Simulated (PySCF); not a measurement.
Gas-phase reaction: C4H8 (isobutene) ⇌ C4H6 (butadiene) + 2 H

Computed with PySCF (xtb for GFN2) and rigid-rotor harmonic-oscillator thermochemistry at 1 bar. Table values come from the NASA 1993 polynomials. † marks an energy on the PBE0/def2-TZVP geometry and frequencies; other levels use their own. MP2 freezes the core. 6-31G* has spherical d functions here. Open shells (unrestricted): H (multiplicity 2); the rest are closed-shell singlets. GFN2 has no spin-polarisation term. B3LYP is the form with VWN-RPA correlation. MP2 isn't extrapolated to the basis-set limit; its ΔH°(298 K) is 532.7 kJ in def2-SVP and 545.7 kJ in def2-TZVPP. The harmonic model lacks anharmonicity and excited electronic states, which grow with temperature; levels with a mode under 35 cm⁻¹ are left out. Internal rotation in C4H8 (isobutene), C4H6 (butadiene) is treated as a harmonic vibration of one conformer, which makes the entropy rough.

ΔH° and ΔS° at 298 K: table 563 kJ, 215 J/K; B3LYP/6-31G* 567 kJ, 216 J/K; B3LYP/def2-TZVP† 553 kJ, 216 J/K; GFN2-xTB 668 kJ, 212 J/K; HF/def2-TZVP† 451 kJ, 216 J/K; MP2/def2-TZVPP† 546 kJ, 216 J/K.

Problem. With the heat capacities included, give log10 K at 500, 1000, 1400, 1800, 2500 K for each.

Solution. 
```csv
T (K),table,B3LYP/6-31G*,B3LYP/def2-TZVP†,GFN2-xTB,HF/def2-TZVP†,MP2/def2-TZVPP†
500,-47.4,-47.7,-46.3,-58.5,-35.6,-45.5
1000,-17.3,-17.6,-16.9,-23.1,-11.6,-16.5
1400,-8.6,-8.9,-8.4,-12.9,-4.6,-8.2
1800,-3.7,-4.1,-3.7,-7.2,-0.7,-3.5
2500,1.2,0.7,0.9,-1.6,3.0,1.1
```
Ten kJ in ΔG° is worth 1.04 decades in K at 500 K and 0.21 at 2500 K. Holding ΔH° and ΔS° at their 298 K values would give -0.5 (table), -0.5 (B3LYP/6-31G*), -0.2 (B3LYP/def2-TZVP†) at 2500 K.
